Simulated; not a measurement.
Breaking a bond: SMILES O. The O1–H3 bond (O1 also carries H; H3 carries nothing else) is pulled apart rigidly from the PBE0/def2-TZVP optimised geometry.

RHF/cc-pVDZ; UHF/cc-pVDZ; UMP2 = MP2 on UHF/cc-pVDZ, frozen core run with an electronic-structure code; UCCSD = unnamed code with CCSD on UHF/cc-pVDZ, frozen core; UCCSD(T) = CCSD(T) on UHF/cc-pVDZ, frozen core; CASSCF(8,6)/cc-pVDZ; MRCISD+Q = FIC MRCISD+Q on CASSCF(8,6)/cc-pVDZ, frozen core run with an electronic-structure code; NEVPT2 = SC NEVPT2 on CASSCF(8,6)/cc-pVDZ, frozen core run with an electronic-structure code; NEVPT4(SD) = FIC NEVPT4(SD) on CASSCF(8,6)/cc-pVDZ, frozen core; RKS-PBE = restricted PBE/cc-pVDZ run with an electronic-structure code; UKS-PBE = unrestricted PBE/cc-pVDZ; RKS-PBE0 = restricted PBE0/cc-pVDZ; UKS-PBE0 = unrestricted PBE0/cc-pVDZ; FCI = unnamed code with full CI/cc-pVDZ, frozen core.

All curves are set to zero at 0.96 Å and compared with full CI in the same basis at 0.96, 1.00, 1.01, 1.05, 1.12, 1.20, 1.30, 1.46, 1.58, 1.71, 1.93, 2.09, 2.38, 2.57, 2.84, 3.40 Å.

Problem. Which method stays most parallel to full CI over these points, and which least?

Solution. NEVPT4(SD) has the smallest spread and RHF the largest. In order (mEh): NEVPT4(SD) 0.23, MRCISD+Q 0.50, NEVPT2 0.72, UCCSD(T) 6.51, UCCSD 10.61, UKS-PBE0 12.11, UKS-PBE 13.47, CASSCF(8,6) 17.00, UMP2 37.63, UHF 65.90, RKS-PBE 73.40, RKS-PBE0 106.87, RHF 192.27.

Errors against full CI at some of the points (mEh):

```csv
method,1.20 Å,1.46 Å,1.93 Å,2.38 Å,3.40 Å
NEVPT4(SD),-0.1,0.0,0.0,-0.1,-0.2
MRCISD+Q,0.1,0.2,0.1,-0.2,-0.3
NEVPT2,-0.7,-0.6,-0.4,-0.5,-0.6
UCCSD(T),0.2,1.3,5.6,4.3,0.0
UCCSD,0.9,3.4,9.3,3.5,-1.3
UKS-PBE0,0.8,4.8,10.5,5.1,3.2
UKS-PBE,-4.5,-6.3,3.7,5.3,7.2
"CASSCF(8,6)",-2.4,-6.4,-13.4,-16.1,-17.0
UMP2,1.6,30.7,24.0,9.3,3.7
UHF,10.0,16.6,-23.3,-42.5,-49.3
RKS-PBE,-4.5,-6.3,6.8,31.0,67.1
RKS-PBE0,0.8,4.8,27.4,59.2,106.9
RHF,10.0,24.1,64.6,113.0,192.3
```

The restricted form behind RHF, RKS-PBE, RKS-PBE0 keeps the bonding electrons paired and can't separate into open-shell fragments. The unrestricted determinant behind UHF, UMP2, UCCSD, UCCSD(T) is spin-contaminated at 1.46 to 3.40 Å (<S²> up to 1.0, against 0.00 for a pure singlet). The unrestricted determinant behind UKS-PBE is spin-contaminated at 1.93 to 3.40 Å (<S²> up to 1.0, against 0.00 for a pure singlet). The unrestricted determinant behind UKS-PBE0 is spin-contaminated at 1.71 to 3.40 Å (<S²> up to 1.0, against 0.00 for a pure singlet).
